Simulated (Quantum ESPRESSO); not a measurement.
CsRb2LuCl6, space group Fm-3m (No. 225):

```xyz
10
Lattice="0.0000 5.8392 5.8392 5.8392 0.0000 5.8392 5.8392 5.8392 0.0000" Properties=species:S:1:pos:R:3 pbc="T T T"
Cs     5.8392     5.8392     5.8392
Rb     8.7588     8.7588     8.7588
Rb     2.9196     2.9196     2.9196
Lu     0.0000     0.0000     0.0000
Cl     2.5818     5.8392     5.8392
Cl     9.0965     5.8392     5.8392
Cl     5.8392     2.5818     5.8392
Cl     5.8392     9.0965     5.8392
Cl     5.8392     5.8392     2.5818
Cl     5.8392     5.8392     9.0965
```
The geometry is a computed Materials Project entry, not a measured one. It is CsRb2LuCl6 in Fm-3m; whether this form has been observed was not checked. Stability against distortions was not tested. Forces on the atoms reach 0.24 eV/Å at this level. The run has no spin polarisation.

```csv
site,Wyckoff letter,site symmetry
Cs,b,m-3m
Rb,c,-43m
Lu,a,m-3m
Cl,e,4mm
```

Cores are frozen. Against all-electron runs on small test molecules, this scheme's |Vzz| missed by −3 to −9 % on Cl.

Task: Where does symmetry force the field gradient to vanish or to be axial, and what does the PAW reconstruction of the field gradient on a scalar-relativistic PBE ground state (a modified build of Quantum ESPRESSO, JTH datasets) give?

Result: 
```tsv
site	by symmetry	Vzz (a.u.)	η_Q
Cs	vanishes (cubic site)	0	–
Rb	vanishes (cubic site)	0	–
Lu	vanishes (cubic site)	0	–
Cl	axial, η = 0 (an axis of order 3 or more)	0.340	0.00
```
